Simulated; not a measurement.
# The 2H-VOSe monolayer between two gates

How does the 2H-VOSe monolayer take up charge from its gate?

Program: an electronic-structure code. Level of theory: plane-wave DFT, PBE-D3(BJ), built-in PAW. Results are calculated unless marked as measured.

Report form: the programs' logs are mostly left out.

## 1. The starting structure

The cell holds 3 atoms: 1 Se, 1 V and 1 O. Its edges and angles: a = 3.073 Å, b = 3.073 Å, c = 36.838 Å, α = 90.0°, β = 90.0°, γ = 120.0°. Vacuum lies along c.

Coordinates:

```cif
data_structure
_symmetry_space_group_name_H-M 'P 1'
_symmetry_Int_Tables_number 1
_cell_length_a 3.0727
_cell_length_b 3.0727
_cell_length_c 36.8378
_cell_angle_alpha 90.000
_cell_angle_beta 90.000
_cell_angle_gamma 120.000
_cell_volume 301.21
loop_
_atom_site_label
_atom_site_type_symbol
_atom_site_fract_x
_atom_site_fract_y
_atom_site_fract_z
_atom_site_occupancy
Se1 Se 0.33333 0.66667 0.46013 1
V2 V 0.00000 0.00000 0.51161 1
O3 O 0.33333 0.66667 0.53987 1
```

## 2. Relaxing the slab

The starting cell is a guess, so the in-plane lattice and the atoms are relaxed first, with the slab cut off from its images along the normal.

The input, input.yaml:

```yaml
crystal:
  lattice:
    - [3.072714, 0.0, 0.0]
    - [-1.536357, 2.6610483826, 0.0]
    - [0.0, 0.0, 36.837814808]
  atoms:
    - { symbol: Se, position: [0.3333333333, 0.6666666667, 0.4601250125] }
    - { symbol: V, position: [0.0, 0.0, 0.51161106], spin: 1.0 }
    - { symbol: O, position: [0.3333333333, 0.6666666667, 0.5398749875] }
  periodic: [true, true, false]
magnetization:
  spin_polarized: true
kpoints:
  mp_grid: { grid: [12, 12, 1] }
hamiltonian:
  xc: pbe
  dispersion: d3bj
scf:
  occupations: { method: fermi_dirac, width: 0.05 }
  convergence: { dr2_threshold: 1.0e-09 }
relax:
  f_tol: 0.004
  max_steps: 90
  cell: {}
output:
  write_potential: true
  write_density: true
  volumetric_format: npy
```

Started as:

```bash
dft run input.yaml --threads 4 --pin off --max-ram 6144MiB --backend cpu --events-out ev --progress --plain --runs-dir out
```

Wall time 65 s (4 threads of Arm Neoverse V1, shared host); peak memory 0.75 GiB.

Relaxation path:

```tsv
step	energy less that of the first step (eV)	largest force component (eV/Å)	volume (Å³)
1	0.0000	2.2944	301.21
2	-0.2194	1.4581	301.72
3	-0.3344	0.2402	291.19
4	-0.3387	0.0100	288.72
5	-0.3386	0.0016	289.01
6*	-0.3358	0.0021	289.01
7	-0.3359	0.0013	288.82
8*	-0.3359	0.0013	288.82
```

Relaxation steps marked * repeat the geometry before them on a plane-wave basis chosen anew for their cell, so energy and pressure can jump there.

The run keeps the 6 symmetry operations that it works with, so distortions that break them were not tested.

```tsv
cell as run	before	after	change
a (Å)	3.073	3.009	-2.1 %
b (Å)	3.073	3.009	-2.1 %
```

The atoms that moved most (Å, along periodic axes as changes of fractional coordinates times the final cell, across vacuum about the mean position):

```tsv
atom	dx	dy	dz	length
O3	0.000	0.000	-0.126	0.126
Se1	0.000	0.000	0.117	0.117
V2	0.000	0.000	0.009	0.009
```

Final coordinates:

```cif
data_structure
_symmetry_space_group_name_H-M 'P 1'
_symmetry_Int_Tables_number 1
_cell_length_a 3.0088
_cell_length_b 3.0088
_cell_length_c 36.8378
_cell_angle_alpha 90.000
_cell_angle_beta 90.000
_cell_angle_gamma 120.000
_cell_volume 288.82
loop_
_atom_site_label
_atom_site_type_symbol
_atom_site_fract_x
_atom_site_fract_y
_atom_site_fract_z
_atom_site_occupancy
Se1 Se 0.33333 0.66667 0.46330 1
V2 V 0.00000 0.00000 0.51186 1
O3 O 0.33333 0.66667 0.53645 1
```

Numbers from this step:

```yaml
energy_at_zero_smearing: -8951.1512 eV
total_moment: 0.6380 μB
site_moments: -0.03390, 0.4238, 0.05294 μB
```

Site moment by atom:

```tsv
atom	site moment (μB)
Se1	-0.034
V2	0.424
O3	0.053
```

The lattice constant a goes from 3.073 to 3.009 Å.

## 3. Gated layer, added electrons 0

The slab is cut off from its images along the normal. A charged sheet stands for each gate, the layer takes the opposite charge, and a barrier ahead of the sheet keeps electrons from leaking to it. The uncharged case sets the zero; a dense mesh is needed because few carriers fill a small part of the zone.

The cell differs from the one that the last finished run ended in (c 36.838 → 35.594 Å).

The input, input.yaml:

```yaml
crystal:
  lattice:
    - [3.008834081, 0.0, 0.0]
    - [-1.5044170405, 2.6057267499, 0.0]
    - [0.0, 0.0, 35.5944917406]
  atoms:
    - { symbol: Se, position: [0.3333333333, 0.6666666667, 0.4621501585], spin: -0.03 }
    - { symbol: V, position: [0.0, 0.0, 0.5124100645], spin: 0.42 }
    - { symbol: O, position: [0.3333333333, 0.6666666667, 0.5378498415], spin: 0.05 }
  periodic: [true, true, false]
  symmetry: { detect: true }
magnetization:
  spin_polarized: true
kpoints:
  mp_grid: { grid: [42, 42, 1] }
  band_path:
    path: [[0, 0, 0], [0.5, 0, 0], [0.33333333, 0.33333333, 0], [0, 0, 0]]
    npoints: 16
hamiltonian:
  xc: pbe
  dispersion: d3bj
scf:
  occupations: { method: fermi_dirac, width: 0.05 }
  convergence: { dr2_threshold: 1.0e-10 }
output:
  forces: true
  eigenvalues: true
  dos: { projected: true, e_range: [-3, 3], de: 0.01 }
  write_potential: true
  write_density: true
  volumetric_format: npy
  elf: true
external_charges:
  - { charge: 0, barrier: 10, axis: 3, height: 23.644, sigma: 0.25 }
  - { charge: 0, barrier: 10, axis: 3, height: 11.95, sigma: 0.25 }
```

It took 1.8 min on 4 threads; peak memory 1.8 GiB; 7 min of CPU time.

This step gave:

```
energy at zero smearing                                                             : -8951.1518 eV
total moment                                                                        : 0.6388 μB
site moments                                                                        : -0.03406, 0.4246, 0.05273 μB
potential beyond the upper barrier and gate, less the barrier, from the Fermi level : 5.836 eV
```

Running mean over a fixed 2.5 Å (it still follows the layers) of the planar mean; beyond a gate it holds the 10 eV model barrier. The electron's electrostatic potential energy less the Fermi level by z:

```tsv
z (Å)	electron's electrostatic potential energy less the Fermi level (eV)
4	14.7
5	14.7
6	14.7
7	14.7
8	14.7
9	14.7
10	14.7
11	13.4
12	9.49
13	5.63
14	4.44
15	1.52
16	-2.89
17	-7.09
18	-9.00
19	-6.14
20	0.601
21	5.48
22	5.86
23	8.28
24	12.2
25	15.6
26	15.8
27	15.8
28	15.8
29	15.8
30	15.8
31	15.8
32	15.8
```

The density of states has structure finer than the step of the table below, so its rows give means over 0.2 eV, whole bins alone (the curve runs from -3 to 1.99 eV). Peaks (eV: height): total -1.98: 4.47, -0.43: 5.40, 0.10: 4.97, 0.98: 4.42, 1.29: 5.61, 1.41: 9.02, 1.81: 4.70; up -2.67: 1.98, -2.28: 3.00, -2.08: 2.48, -1.21: 1.94, -0.43: 5.05, 0.98: 4.23, 1.29: 4.03; down -2.85: 1.13, -2.16: 2.20, -1.99: 2.62, 0.10: 4.73, 1.41: 7.43, 1.81: 4.28.

Density of states against energy, zero at the Fermi level; means over each step; values in states/eV a cell:

```tsv
energy (eV)	total	up	down
-2.8	0.905	0.296	0.609
-2.6	2.02	1.26	0.759
-2.4	2.55	1.40	1.15
-2.2	2.40	1.20	1.21
-2.0	3.06	1.42	1.64
-1.8	1.05	0.451	0.602
-1.6	0.931	0.516	0.415
-1.4	1.19	0.700	0.486
-1.2	1.76	1.07	0.698
-1.0	1.30	0.550	0.754
-0.8	0.882	0.394	0.488
-0.6	1.19	0.774	0.411
-0.4	2.82	2.63	0.199
-0.2	0.654	0.468	0.187
0.0	2.06	0.287	1.77
0.2	1.93	0.219	1.71
0.4	0.636	0.264	0.372
0.6	1.24	0.987	0.255
0.8	1.63	1.42	0.203
1.0	1.99	1.78	0.210
1.2	3.00	1.79	1.21
1.4	4.52	1.80	2.72
1.6	1.53	0.892	0.643
1.8	2.93	0.446	2.48
```

Projected DOS per atom over height of the atomic layer and energy from the Fermi level. Layers: Se V O from below.

Values in states/eV, 22 rows by 3 columns, each cell a mean:
```
0.60 2.10 0.17
0.39 1.14 0.10
0.72 3.15 0.27
0.43 2.35 0.15
0.28 1.38 0.16
0.12 1.27 0.16
0.07 0.78 0.12
0.06 0.64 0.16
0.18 2.08 0.40
0.06 0.59 0.10
0.22 1.86 0.43
0.18 0.88 0.05
0.26 0.66 0.01
0.60 0.82 0.04
0.73 0.74 0.07
0.51 0.40 0.06
0.50 0.31 0.08
1.47 0.72 0.63
1.36 0.65 0.42
1.40 0.55 0.47
0.87 0.28 0.24
0.74 0.25 0.26
```
Columns: height of the atomic layer (Å) from 16.4 to 19.1 (not evenly spaced); rows upwards: energy from the Fermi level (eV) from -2.98 to 1.97.

Projected DOS per atom, spin up over height of the atomic layer and energy from the Fermi level. Layers: Se V O from below.

Ten even steps from '0' (0.01 states/eV) to '9' (1.73 states/eV), each cell a mean:
```
010
120
160
170
170
060
030
000
000
010
092
030
010
120
220
110
100
321
321
411
310
100
```
Columns: height of the atomic layer (Å) from 16.4 to 19.1 (not evenly spaced); rows upwards: energy from the Fermi level (eV) from -2.98 to 1.97.

Projected DOS per atom, spin down over height of the atomic layer and energy from the Fermi level. Layers: Se V O from below.

Values in states/eV, 22 rows by 3 columns, each cell a mean:
```
0.45 1.89 0.13
0.19 0.71 0.03
0.37 2.01 0.17
0.09 1.05 0.08
0.01 0.13 0.05
0.01 0.15 0.05
0.02 0.21 0.05
0.04 0.50 0.11
0.16 1.91 0.34
0.03 0.29 0.01
0.04 0.14 0.00
0.11 0.30 0.00
0.19 0.32 0.01
0.41 0.37 0.03
0.30 0.22 0.03
0.25 0.15 0.03
0.27 0.13 0.05
0.84 0.37 0.37
0.71 0.30 0.22
0.66 0.22 0.25
0.33 0.09 0.09
0.42 0.13 0.16
```
Columns: height of the atomic layer (Å) from 16.4 to 19.1 (not evenly spaced); rows upwards: energy from the Fermi level (eV) from -2.98 to 1.97.

Deep bands are left out, so band numbers here count from the lowest band kept and differ from the log's. Electronic bands along the path, in eV, zero at the Fermi level; # counts the bands kept:

```tsv
point	up #5	up #6	up #7	up #8	down #5	down #6	down #7	down #8
Γ	-0.76	-0.76	0.84	2.30	-0.39	-0.39	1.37	2.60
halfway	-2.69	-1.15	-0.18	1.12	-2.60	-0.88	0.33	1.48
M	-2.28	-1.18	-0.37	0.78	-2.15	-1.08	0.13	1.34
halfway	-2.98	-2.08	-0.42	0.61	-2.90	-1.98	0.12	1.20
K	-4.33	-1.97	-0.74	0.47	-4.25	-1.87	-0.16	1.09
halfway	-2.62	-1.83	-0.27	1.00	-2.52	-1.66	0.25	1.40
Γ	-0.76	-0.76	0.84	2.30	-0.39	-0.39	1.37	2.60
```

Spin density in the ca plane at fractional y = 0.667, with atoms of Se and O within 0.2 Å of it.

Ten even steps from '0' (-0.009 e/Å³) to '9' (0.071 e/Å³), each cell a mean:
```
11111111111111111110001379421111111111111111
11111111111111111110001389521111111111111111
11111111111111111000001255211111111111111111
11111111111111111000000121132111111111111111
11111111111111110001100011688311111111111111
11111111111111110001200011799311111111111111
11111111111111110000000121233211111111111111
11111111111111111000001244211111111111111111
```
Columns run along c (16.0 Å, from fractional 0.26 to 0.71 of the cell), rows up along a (3.0 Å). Atoms in or near the plane, at fractional coordinates: Se at (0.46, 0.33), O at (0.54, 0.33).

ELF of down spins in the ca plane at fractional y = 0.667, with atoms of Se and O within 0.2 Å of it. It is the smooth field of the valence electrons, not physical close to the nuclei.

Values, 5 rows by 16 columns, each cell a mean:
```
0.00 0.00 0.00 0.00 0.00 0.03 0.19 0.35 0.18 0.14 0.08 0.01 0.00 0.00 0.00 0.00
0.00 0.00 0.00 0.00 0.01 0.16 0.53 0.63 0.30 0.24 0.40 0.08 0.00 0.00 0.00 0.00
0.00 0.00 0.00 0.00 0.05 0.52 0.84 0.56 0.45 0.60 0.76 0.30 0.01 0.00 0.00 0.00
0.00 0.00 0.00 0.00 0.06 0.59 0.84 0.42 0.45 0.60 0.75 0.35 0.02 0.00 0.00 0.00
0.00 0.00 0.00 0.00 0.02 0.30 0.73 0.72 0.39 0.40 0.62 0.16 0.00 0.00 0.00 0.00
```
Columns run along c (16.0 Å, from fractional 0.26 to 0.71 of the cell), rows up along a (3.0 Å). Atoms in or near the plane, at fractional coordinates: Se at (0.46, 0.33), O at (0.54, 0.33).

Electrostatic potential energy in the ca plane at fractional y = 0.667, with atoms of Se and O within 0.2 Å of it. With pseudopotentials it is smooth inside the atoms' cores, unlike the true potential.

Values in eV, 5 rows by 16 columns, each cell a mean:
```
  9   9   8   0  -1  -1  -3  -5 -12 -17  -3   0   1   1   5  11
  9   9   8   0  -1  -1  -6 -14 -10 -12  -3   0   1   1   5  11
  9   9   8   0  -1  -1 -15 -20 -11 -17 -16   1   1   1   5  11
  9   9   8   0  -1  -1 -16 -16 -13 -19 -19   0   1   1   5  11
  9   9   8   0  -1  -1 -10 -20 -10 -12  -6   0   1   1   5  11
```
Columns run along c (16.0 Å, from fractional 0.26 to 0.71 of the cell; values clipped at the 3rd and 97th percentile), rows up along a (3.0 Å). Atoms in or near the plane, at fractional coordinates: Se at (0.46, 0.33), O at (0.54, 0.33).

There is no gap.

## 4. Gated layer, added electrons 1×10¹³ per cm²

input.yaml, the sections that differ from step 3:

```yaml
total_charge: -0.00784
kpoints:
  mp_grid: { grid: [42, 42, 1] }
output:
  forces: true
  eigenvalues: true
  write_potential: true
  write_density: true
  volumetric_format: npy
external_charges:
  - { charge: 0, barrier: 10, axis: 3, height: 23.644, sigma: 0.25 }
  - { charge: 0.00392, axis: 3, height: 25.144, sigma: 0.5 }
  - { charge: 0, barrier: 10, axis: 3, height: 11.95, sigma: 0.25 }
  - { charge: 0.00392, axis: 3, height: 10.45, sigma: 0.5 }
# crystal, magnetization, hamiltonian, scf: as in step 3
```

The job ended after 97 s (4 threads; peak memory 1.8 GiB; 6.4 min of CPU time).

Numbers from this step:

```
energy at zero smearing                                                             : -8951.1911 eV
total moment                                                                        : 0.6303 μB
site moments                                                                        : -0.03349, 0.4187, 0.05203 μB
potential beyond the upper barrier and gate, less the barrier, from the Fermi level : 5.347 eV
```

Against the uncharged case this takes +0.46 V.

## 5. Gated layer, added electrons 2×10¹³ per cm²

Edit input.yaml of step 4 so:

```diff
@@ -13,3 +13,3 @@
   spin_polarized: true
-total_charge: -0.00784
+total_charge: -0.01568
 kpoints:
@@ -30,4 +30,4 @@
   - { charge: 0, barrier: 10, axis: 3, height: 23.644, sigma: 0.25 }
-  - { charge: 0.00392, axis: 3, height: 25.144, sigma: 0.5 }
+  - { charge: 0.00784, axis: 3, height: 25.144, sigma: 0.5 }
   - { charge: 0, barrier: 10, axis: 3, height: 11.95, sigma: 0.25 }
-  - { charge: 0.00392, axis: 3, height: 10.45, sigma: 0.5 }
+  - { charge: 0.00784, axis: 3, height: 10.45, sigma: 0.5 }
```

The job ended after 97 s (4 threads; peak memory 1.8 GiB).

Against the uncharged case this takes +0.92 V.

## 6. Gated layer, added electrons 4×10¹³ per cm²

Edit input.yaml of step 5 so:

```diff
@@ -13,3 +13,3 @@
   spin_polarized: true
-total_charge: -0.01568
+total_charge: -0.03136
 kpoints:
@@ -30,4 +30,4 @@
   - { charge: 0, barrier: 10, axis: 3, height: 23.644, sigma: 0.25 }
-  - { charge: 0.00784, axis: 3, height: 25.144, sigma: 0.5 }
+  - { charge: 0.01568, axis: 3, height: 25.144, sigma: 0.5 }
   - { charge: 0, barrier: 10, axis: 3, height: 11.95, sigma: 0.25 }
-  - { charge: 0.00784, axis: 3, height: 10.45, sigma: 0.5 }
+  - { charge: 0.01568, axis: 3, height: 10.45, sigma: 0.5 }
```

Elapsed: 97 s, on 4 threads; peak memory 1.8 GiB.

Against the uncharged case this takes +1.84 V.

## 7. Gated layer, added electrons 7×10¹³ per cm²

Edit input.yaml of step 6 so:

```diff
@@ -13,3 +13,3 @@
   spin_polarized: true
-total_charge: -0.03136
+total_charge: -0.054882
 kpoints:
@@ -30,4 +30,4 @@
   - { charge: 0, barrier: 10, axis: 3, height: 23.644, sigma: 0.25 }
-  - { charge: 0.01568, axis: 3, height: 25.144, sigma: 0.5 }
+  - { charge: 0.027441, axis: 3, height: 25.144, sigma: 0.5 }
   - { charge: 0, barrier: 10, axis: 3, height: 11.95, sigma: 0.25 }
-  - { charge: 0.01568, axis: 3, height: 10.45, sigma: 0.5 }
+  - { charge: 0.027441, axis: 3, height: 10.45, sigma: 0.5 }
```

It took 99 s on 4 threads; peak memory 1.8 GiB; 6.6 min of CPU time.

Against the uncharged case this takes +3.21 V.

## 8. Gated layer, added electrons 11×10¹³ per cm²

Edit input.yaml of step 7 so:

```diff
@@ -13,3 +13,3 @@
   spin_polarized: true
-total_charge: -0.054882
+total_charge: -0.086242
 kpoints:
@@ -30,4 +30,4 @@
   - { charge: 0, barrier: 10, axis: 3, height: 23.644, sigma: 0.25 }
-  - { charge: 0.027441, axis: 3, height: 25.144, sigma: 0.5 }
+  - { charge: 0.043121, axis: 3, height: 25.144, sigma: 0.5 }
   - { charge: 0, barrier: 10, axis: 3, height: 11.95, sigma: 0.25 }
-  - { charge: 0.027441, axis: 3, height: 10.45, sigma: 0.5 }
+  - { charge: 0.043121, axis: 3, height: 10.45, sigma: 0.5 }
```

Wall time 96 s (4 threads); peak memory 1.8 GiB.

Against the uncharged case this takes +5.03 V.

## 9. Gated layer, added electrons -2×10¹³ per cm²

input.yaml, the sections that differ from step 8:

```yaml
total_charge: 0.01568
kpoints:
  mp_grid: { grid: [42, 42, 1] }
  band_path:
    path: [[0, 0, 0], [0.5, 0, 0], [0.33333333, 0.33333333, 0], [0, 0, 0]]
    npoints: 16
output:
  forces: true
  eigenvalues: true
  dos: { projected: true, e_range: [-3, 3], de: 0.01 }
  write_potential: true
  write_density: true
  volumetric_format: npy
  elf: true
external_charges:
  - { charge: 0, barrier: 10, axis: 3, height: 23.644, sigma: 0.25 }
  - { charge: -0.00784, axis: 3, height: 25.144, sigma: 0.5 }
  - { charge: 0, barrier: 10, axis: 3, height: 11.95, sigma: 0.25 }
  - { charge: -0.00784, axis: 3, height: 10.45, sigma: 0.5 }
# crystal, magnetization, hamiltonian, scf: as in step 8
```

Run time: 1.7 min. Hardware: 4 threads; peak memory 1.8 GiB.

Against the uncharged case this takes -0.93 V.

[end of part 1 of 2]

[Logs are printed without paths, hosts, clocks, repeated set-up lines and the standing remarks that a program may print on its own settings, such as how far it seeks lower states.]

[Hosts, paths, dates, database ids (printed as entryN), source tags and the programs' standing remarks are cut or masked in the printed files.]

[Maps of the electrostatic potential energy from the program leave out the sawtooth potential of an applied field or a dipole correction, so their vacuum need not be flat; planar profiles and work functions include it.]

[The density of states shown here was stored with 400 of the rows of the run's finer table, so its peaks can read low, often by over a quarter, or be missed, and its means over a window can be off by a tenth or more.]
